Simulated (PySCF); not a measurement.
Gas-phase reaction: GaH3.NH3 + N2 = GaH3 + 3 NH

Computed with PySCF and rigid-rotor harmonic-oscillator thermochemistry at 1 bar. † marks an energy on the PBE0/def2-TZVP geometry and frequencies; other levels use their own. MP2 freezes the core. 6-31G* has spherical d functions here. Open shells (unrestricted): NH (multiplicity 3); the rest are closed-shell singlets. Ga: all electrons, no relativistic terms. Adducts (GaH3.NH3) have no counterpoise correction, and HF, PBE, BLYP, B3LYP and PBE0 lack dispersion. GaH3.NH3, GaH3: computed as isolated molecules; such fragments, hydroxides, amides, oligomers or adducts are transient or little studied in the gas. MP2 isn't extrapolated to the basis-set limit.

LDA/def2-TZVP† gives ΔH°(298 K) = 1412 kJ.

Q: What do MP2/def2-TZVPP†, r2SCAN/def2-TZVP†, HF/6-31G* give?

A: MP2/def2-TZVPP†: 1255 kJ; r2SCAN/def2-TZVP†: 1151 kJ; HF/6-31G*: 698 kJ. For scale, ΔH°(298 K) is 1412 kJ at this level, 1200 kJ at ωB97M-V/def2-TZVP†, and runs from 698 to 1617 kJ over the 20 levels computed.
